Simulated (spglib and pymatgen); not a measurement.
**LuPtF7 structure problem**

An unreduced description of a crystal follows.

```cif
data_F28Lu4Pt4
_chemical_formula_sum 'F28 Lu4 Pt4'
_space_group_name_H-M_alt 'P 1'
_space_group_IT_number 1
_cell_length_a 10.10830
_cell_length_b 10.86954
_cell_length_c 5.35119
_cell_angle_alpha 90.000
_cell_angle_beta 58.036
_cell_angle_gamma 104.655
loop_
_space_group_symop_operation_xyz
  'x, y, z'
loop_
_atom_site_label
_atom_site_type_symbol
_atom_site_fract_x
_atom_site_fract_y
_atom_site_fract_z
_atom_site_occupancy
F1 F 0.00707 0.16305 0.08608 1
F2 F 0.20747 0.79385 0.89288 1
F3 F 0.77367 0.10765 0.97748 1
F4 F 0.75187 0.88815 0.81968 1
F5 F 0.27547 0.83725 0.31768 1
F6 F 0.46427 0.07125 0.11818 1
F7 F 0.07507 0.20645 0.52528 1
F8 F 0.53067 0.11215 0.54088 1
F9 F 0.96007 0.80185 0.82278 1
F10 F 0.25187 0.38815 0.73648 1
F11 F 0.03067 0.61215 0.45768 1
F12 F 0.96427 0.57125 0.01318 1
F13 F 0.81827 0.92905 0.26418 1
F14 F 0.50707 0.66305 0.95968 1
F15 F 0.82247 0.69845 0.45458 1
F16 F 0.77547 0.33725 0.19128 1
F17 F 0.69067 0.51755 0.92748 1
F18 F 0.59187 0.48275 0.52628 1
F19 F 0.70747 0.29385 0.75208 1
F20 F 0.19067 0.01755 0.75108 1
F21 F 0.27367 0.60765 0.53508 1
F22 F 0.46007 0.30185 0.31698 1
F23 F 0.32247 0.19845 0.96038 1
F24 F 0.50887 0.89265 0.74228 1
F25 F 0.00887 0.39265 0.29988 1
F26 F 0.57507 0.70645 0.38448 1
F27 F 0.09187 0.98275 0.34988 1
F28 F 0.31827 0.42905 0.15918 1
Lu1 Lu 0.31177 0.98545 0.95688 1
Lu2 Lu 0.47077 0.51485 0.32048 1
Lu3 Lu 0.97077 0.01485 0.79788 1
Lu4 Lu 0.81177 0.48545 0.47948 1
Pt1 Pt 0.66337 0.79315 0.60708 1
Pt2 Pt 0.61917 0.20715 0.15128 1
Pt3 Pt 0.11917 0.70715 0.67028 1
Pt4 Pt 0.16337 0.29315 0.12608 1
```

**Question.** What is the symmetry of this crystal? Give space group, standard cell and sites.

**Answer.** Monoclinic, point group 2/m, Pearson symbol mP36; the primitive cell holds 36 atoms. Sites, in one of the equivalent choices of origin:

Space group P2₁/c (No. 14); a = 8.5757 Å, b = 5.3512 Å, c = 11.6660 Å, α = γ = 90.00°, β = 117.21°

| atom | site | symmetry | x | y | z |
|---|---|---|---|---|---|
| Lu | 4e | 1 | 0.1852 | 0.2613 | 0.2647 |
| Pt | 4e | 1 | 0.2709 | 0.7595 | 0.0430 |
| F | 4e | 1 | 0.7029 | 0.4368 | 0.0871 |
| F | 4e | 1 | 0.2774 | 0.4584 | 0.1380 |
| F | 4e | 1 | 0.2519 | 0.9475 | 0.1789 |
| F | 4e | 1 | 0.4751 | 0.2788 | 0.3575 |
| F | 4e | 1 | 0.2725 | 0.4296 | 0.4563 |
| F | 4e | 1 | 0.0171 | 0.7471 | 0.4483 |
| F | 4e | 1 | 0.0320 | 0.5882 | 0.2326 |

Structure: Materials Project mp-1211006, relaxed with DFT. Analysis: spglib and pymatgen, 0.01 Å.
